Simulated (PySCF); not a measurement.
Gas-phase reaction: H₃SiCCH + C₃H₆ (cyclic) = vinylsilane + C₃H₄ (propyne)

Computed with PySCF and rigid-rotor harmonic-oscillator thermochemistry at 1 bar. † marks an energy on the PBE0/def2-TZVP geometry and frequencies; other levels use their own. 6-31G* has spherical d functions here. All species are closed-shell singlets. B3LYP is the form with VWN-RPA correlation.

B3LYP/6-31G* gives ΔH°(298 K) = -11 kJ.

### Question
What do PBE/def2-SVP, ωB97X-V/def2-TZVP†, ωB97M-V/def2-TZVP† give?

### Answer
PBE/def2-SVP: -4 kJ; ωB97X-V/def2-TZVP†: 1 kJ; ωB97M-V/def2-TZVP†: -6 kJ. For scale, ΔH°(298 K) is -11 kJ at this level, -6 kJ at ωB97M-V/def2-TZVP†, and runs from -26 to 25 kJ over the 20 levels computed († marks an energy on the PBE0/def2-TZVP geometry).
